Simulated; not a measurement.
Output of an unnamed-code run (abridged):

```
WARN dft: RAYON_NUM_THREADS=1 ignored (pool sized by the plan → 1); use --threads N
Pseudopotentials: kind: paw
Pseudopotential: Tl, paw, valence charge 13
Pseudopotential: Cd, paw, valence charge 20
Pseudopotential: Ge, paw, valence charge 14
Pseudopotential: Te, paw, valence charge 16
Crystal: 8 atoms, lattice volume = 248.655 Å³
Basis set: ecut = 420.4159175005146 eV, 4875 PW (Γ), exchange–correlation on 96×96×96 points (8 copies of the dense FFT grid, shifted against one another)
Bands: 75, of which v1, the nominal top of the filled ones, is band 62 counted from 1 (61 counted from 0)
Symmetry: 1 space group operations
Space group: P1 (ITA 1), of the structure as read, at distance tolerance 6.3e-5 Å
k-points: 14 of 27 (time reversal used)
PAW frozen core: Tl, regenerated for the run's functional, and the local potential with it
PAW frozen core: Cd, regenerated for the run's functional, and the local potential with it
PAW frozen core: Ge, regenerated for the run's functional, and the local potential with it
PAW frozen core: Te, regenerated for the run's functional, and the local potential with it
Initial density: superposition of atomic densities (neutral atoms: chi_scale 0, normalization atom), corrected by the library's trained network
Initial wavefunctions: pseudopotential atomic-orbital guess
Eigensolver: davidson
Functional: x = pbesol(κ = 0.804, μ = 0.12345679012345678), c = pbesol(β = 0.046)
SCF iter   1: F=—  HF=-62636.727866 eV  |F-HF|=—  |Δ(HF+E_count)|=         —  Δρ=2.95e-3  dr2=2.31e-2  ethr=1.77e-3  ⟨swp⟩=6.9  Hψ=4080  notcnv=0  defer=8
all-band conjugate gradients solve this SCF's bands
preconditioner: auto → Resta (q_TF=auto, 2.430 Å⁻¹)
SCF iter   2: F=—  HF=-62636.721847 eV  |F-HF|=—  |Δ(HF+E_count)|=   6.73e-3  S|Δr|=   1.83e-3  Δρ=1.31e-3  dr2=5.18e-3  ethr=1.86e-5  ⟨swp⟩=2.0  Hψ=1750  notcnv=0  defer=9
SCF iter   3: F=—  HF=-62636.722011 eV  |F-HF|=—  |Δ(HF+E_count)|=   3.70e-4  S|Δr|=   1.37e-3  Δρ=4.02e-4  dr2=5.04e-4  ethr=4.18e-6  ⟨swp⟩=3.1  Hψ=1720  notcnv=0  defer=9
SCF iter   4: F=—  HF=-62636.721888 eV  |F-HF|=—  |Δ(HF+E_count)|=   3.86e-5  S|Δr|=   4.22e-4  Δρ=1.58e-4  dr2=9.09e-5  ethr=4.06e-7  ⟨swp⟩=2.0  Hψ=1482  notcnv=0  defer=9
SCF iter   5: F=—  HF=-62636.721876 eV  |F-HF|=—  |Δ(HF+E_count)|=   7.26e-5  S|Δr|=   1.57e-4  Δρ=5.06e-5  dr2=7.34e-6  ethr=7.33e-8  ⟨swp⟩=2.0  Hψ=1490  notcnv=0  defer=9
SCF iter   6: F=—  HF=-62636.721875 eV  |F-HF|=—  |Δ(HF+E_count)|=   1.98e-6  S|Δr|=   9.27e-6  Δρ=2.25e-5  dr2=1.26e-6  ethr=5.92e-9  ⟨swp⟩=2.0  Hψ=1490  notcnv=0  defer=9
SCF iter   7: F=—  HF=-62636.721877 eV  |F-HF|=—  |Δ(HF+E_count)|=   5.35e-7  S|Δr|=   5.43e-6  Δρ=5.95e-6  dr2=1.00e-7  ethr=1.02e-9  ⟨swp⟩=2.0  Hψ=1490  notcnv=0  defer=9
SCF iter   8: F=-62636.721875 eV  HF=-62636.721875 eV  |F-HF|=3.54e-9  |Δ(HF+E_count)|=   4.14e-8  S|Δr|=   5.00e-6  Δρ=1.89e-6  dr2=8.85e-9  ethr=8.06e-11  ⟨swp⟩=10.1  Hψ=4492  notcnv=0
Mixer restart at iter 8: flushing history
SCF iter   9: F=—  HF=-62636.724684 eV  |F-HF|=—  |Δ(HF+E_count)|=         —  Δρ=1.90e-6  dr2=9.31e-9  ethr=7.14e-12  ⟨swp⟩=2.1  Hψ=1828  notcnv=0
SCF iter  10: F=-62636.724684 eV  HF=-62636.724684 eV  |F-HF|=9.39e-10  |Δ(HF+E_count)|=  4.44e-10  S|Δr|=   1.81e-9  Δρ=5.68e-7  dr2=1.08e-9  ethr=7.14e-12  ⟨swp⟩=4.0  Hψ=3119  notcnv=0
SCF 1 converged in 10 iterations: F = -62636.724684 eV  dr2 = 1.08e-9
SCF converged after 10 iterations
Stability not checked (fill_not_monotonic)
Free energy (F): -62636.724684 eV
F+E_penalty+E_count: -62636.724685 eV  (lagrangian_ev)
Harris-Foulkes:  -62636.724684 eV  (|F-HF|=9.39e-10)
Internal energy: -62636.724684 eV  (E = F + TS)
E sigma→0 (E₀):  -62636.724684 eV
Fermi energy:    8.647878 eV
Smearing:        width narrowed from 0.0993 eV (input) to 0.0633 eV after iteration 8, whose occupations did not sum to the number of electrons (Fermi level in …
Step filling:    the computed levels leave a gap of 0.4805 eV = 7.6 smearing widths
--- Per-component energies (eV) ---
  E_band       = -1710.955692
  E_kinetic    = 2003.530259
  E_local      = -13654.735742  (includes V_loc(G=0)·N_el)
  E_nonlocal   = -135.106055
  E_hartree    = 6989.472211
  E_xc         = -1201.670433
  E_vxc        = -986.595025  (∫ρ·V_xc dr)
  E_paw        = -44364.148330  (= ΣΔE_a)
  E_vpaw       = -2916.990959  (= ΣTr[D̂ρ^β])
  E_aug_tail   = -0.000355  (compensation charges beyond the density's cutoff)
  E_ewald      = -12276.901926
  E_core_change = 2.835687  (= ΣΔE_core)
  E_smearing   = 0.000000  (= −TS)
  E_closure    = 0.000000  (closes the sum)
  E_count      = -0.000001  (occupations off the electron count; not in F)
  Σ components = -62636.724684   (vs F -62636.724684, Δ=0.00e0)
--- Forces (eV/Å), atoms counted from 1 ---
  atom   1  Tl     0.00911594    -0.00381982     0.06055998
  atom   2  Tl    -0.01360798    -0.01507072    -0.05611436
  atom   3  Cd    -0.10638392     0.04506474    -0.01523902
  atom   4  Ge     0.12722806     0.28057369     0.58449177
  atom   5  Te     0.28106607     0.18276610    -0.18426980
  atom   6  Te    -0.09327636     0.06090495     0.01061748
  atom   7  Te    -0.39958697    -0.40675148    -0.45758130
  atom   8  Te     0.19544494    -0.14366734     0.05753576
  max |Σ_I F_I| component: 5.07e-7 eV/Å
--- Stress (GPa, compression-positive) ---
       -0.171594       0.730908       0.240560
        0.730908      -0.151514       0.277495
        0.240560       0.277495      -0.268304
  P = ⅓ Tr σ = -0.1971 GPa (-1.971 kbar)
  The stress holds the Pulay correction. Without it, at fixed plane waves, as pw.x and ABINIT print it: P = -0.2274 GPa
--- Band table (eV; the first three rows and the last of 14) ---
  k-point 0: bands = ["-93.7845", "-54.8820", "-54.8788", "-54.8736", "-27.9622", "-27.9610", "-27.9382", "-27.9352", "-27.9234", "-27.9057", "-27.8915", "-27.8879", "-27.8875", "-27.8670", "-27.8597", "-27.8202", "-27.8028", "-27.8022", "-27.7881", [...]
  k-point 1: bands = ["-93.7845", "-54.8820", "-54.8788", "-54.8736", "-27.9622", "-27.9611", "-27.9382", "-27.9352", "-27.9234", "-27.9058", "-27.8915", "-27.8879", "-27.8876", "-27.8670", "-27.8597", "-27.8202", "-27.8028", "-27.8022", "-27.7881", [...]
  k-point 2: bands = ["-93.7845", "-54.8820", "-54.8788", "-54.8736", "-27.9621", "-27.9611", "-27.9383", "-27.9352", "-27.9234", "-27.9058", "-27.8915", "-27.8878", "-27.8876", "-27.8670", "-27.8597", "-27.8202", "-27.8028", "-27.8022", "-27.7881", [...]
  k-point 13: bands = ["-93.7845", "-54.8820", "-54.8788", "-54.8736", "-27.9622", "-27.9611", "-27.9382", "-27.9352", "-27.9234", "-27.9058", "-27.8915", "-27.8880", "-27.8875", "-27.8670", "-27.8598", "-27.8202", "-27.8028", "-27.8022", [...]
```

The structure:

```xyz
8
Lattice="-4.1913 4.1913 3.5387 4.1913 -4.1913 3.5387 4.1913 4.1913 -3.5387" Properties=species:S:1:pos:R:3 pbc="T T T"
Tl    -0.0347     4.1886    -0.0210
Tl     4.1884     0.0532    -0.0030
Cd     0.0505    -0.0332     3.5115
Ge     0.0010    -0.0237    -0.0099
Te     1.4094     1.4730     5.5055
Te     1.5166    -1.4968     1.5754
Te     2.7478     2.7562     2.0009
Te    -1.4966     1.4653     1.5955
```

Question: Reconstruct the input of this run.

Answer: Other spellings and defaults could give the same log, and not every line can be read from it. The input that was run (DFT, PBEsol, plane waves, default PAW files made with PBE):

Input for the unnamed code:
```yaml
crystal:
  lattice:
    - [-4.191250, 4.191250, 3.538750]
    - [4.191250, -4.191250, 3.538750]
    - [4.191250, 4.191250, -3.538750]
  atoms:
    - { symbol: Tl, position: [0.496718, -0.007100, 0.495542] }
    - { symbol: Tl, position: [0.005926, 0.499244, 0.506004] }
    - { symbol: Cd, position: [0.492190, 0.502182, 0.002061] }
    - { symbol: Ge, position: [-0.004226, -0.001273, -0.002713] }
    - { symbol: Te, position: [0.953613, 0.946019, 0.343859] }
    - { symbol: Te, position: [0.044025, 0.403516, 0.002362] }
    - { symbol: Te, position: [0.611515, 0.610519, 0.656611] }
    - { symbol: Te, position: [0.400239, 0.046893, -0.003726] }
basis:
  ecutwfc: 30.9 Ry
kpoints:
  mp_grid:
    grid: [3, 3, 3]
hamiltonian:
  xc: pbesol
  pseudopotentials:
    kind: paw
scf:
  occupations:
    method: cold
    width: 0.0073 Ry
output:
  forces: true
  eigenvalues: true
  stress: true
```

The starting cell comes from a database of published, mostly measured structures (it also holds non-ambient and calculated ones), without a prior relaxation at this level. Its atoms were displaced at random from the sites of space group no. 121. Spin-orbit coupling is off. The unnamed code's pressure includes its estimate of the finite-basis (Pulay) stress.

The unnamed code is a program for electronic structure.
